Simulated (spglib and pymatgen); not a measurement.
Space group I4/mmm (No. 139); a = b = 4.226 Å, c = 9.726 Å, α = β = γ = 90.00°

```
atom  site  symmetry       x       y       z
----  ----  --------  ------  ------  ------
Tm      2a     4/mmm  0.0000  0.0000  0.0000
Ge      4e       4mm  0.0000  0.0000  0.3702
Ru      4d      -4m2  0.0000  0.5000  0.2500
```

Question: List all atoms of the conventional cell.

Answer: 10 atoms, in fractional coordinates:

```tsv
atom	x	y	z
Tm	0.0000	0.0000	0.0000
Tm	0.5000	0.5000	0.5000
Ge	0.0000	0.0000	0.3702
Ge	0.0000	0.0000	0.6298
Ge	0.5000	0.5000	0.1298
Ge	0.5000	0.5000	0.8702
Ru	0.0000	0.5000	0.2500
Ru	0.0000	0.5000	0.7500
Ru	0.5000	0.0000	0.2500
Ru	0.5000	0.0000	0.7500
```

Coordinates from mp-570907 of the Materials Project (computed, not measured). By spglib and pymatgen, symprec 0.01 Å.
